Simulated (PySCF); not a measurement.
Gas-phase reaction: C3H7 (i-propyl) + 2 CF4 = 3 CH2F + C2HF5

Computed with PySCF and rigid-rotor harmonic-oscillator thermochemistry at 1 bar. † marks an energy on the PBE0/def2-TZVP geometry and frequencies; other levels use their own. Open shells (unrestricted): C3H7 (i-propyl) (multiplicity 2), CH2F (multiplicity 2); the rest are closed-shell singlets. CH2F: computed as isolated molecules; such fragments, hydroxides, amides, oligomers or adducts are transient or little studied in the gas. The harmonic model lacks anharmonicity and excited electronic states, which grow with temperature; levels with a mode under 35 cm⁻¹ are left out. Internal rotation in C3H7 (i-propyl), C2HF5 is treated as a harmonic vibration of one conformer, which makes the entropy rough.

```json
[
 {"level": "BLYP/def2-TZVP†", "ΔE electronic, kJ": "524", "ΔH°(298 K), kJ": "505", "ΔS°(298 K), J/K": "225", "ΔG°(800 K), kJ": "323"},
 {"level": "HF/def2-TZVP†", "ΔE electronic, kJ": "483", "ΔH°(298 K), kJ": "464", "ΔS°(298 K), J/K": "225", "ΔG°(800 K), kJ": "282"},
 {"level": "M06-2X/def2-TZVP†", "ΔE electronic, kJ": "594", "ΔH°(298 K), kJ": "575", "ΔS°(298 K), J/K": "225", "ΔG°(800 K), kJ": "393"},
 {"level": "PBE0/def2-SVP†", "ΔE electronic, kJ": "635", "ΔH°(298 K), kJ": "616", "ΔS°(298 K), J/K": "225", "ΔG°(800 K), kJ": "434"},
 {"level": "PBE0/def2-TZVP", "ΔE electronic, kJ": "587", "ΔH°(298 K), kJ": "568", "ΔS°(298 K), J/K": "225", "ΔG°(800 K), kJ": "386"},
 {"level": "LDA/def2-TZVP†", "ΔE electronic, kJ": "671", "ΔH°(298 K), kJ": "652", "ΔS°(298 K), J/K": "225", "ΔG°(800 K), kJ": "469"},
 {"level": "ωB97M-V/def2-TZVP†", "ΔE electronic, kJ": "598", "ΔH°(298 K), kJ": "579", "ΔS°(298 K), J/K": "225", "ΔG°(800 K), kJ": "397"},
 {"level": "ωB97X-V/def2-TZVP†", "ΔE electronic, kJ": "589", "ΔH°(298 K), kJ": "570", "ΔS°(298 K), J/K": "225", "ΔG°(800 K), kJ": "388"}
]
```
ΔH° is lowest at HF/def2-TZVP† and highest at LDA/def2-TZVP†. No reference value is set beside these.
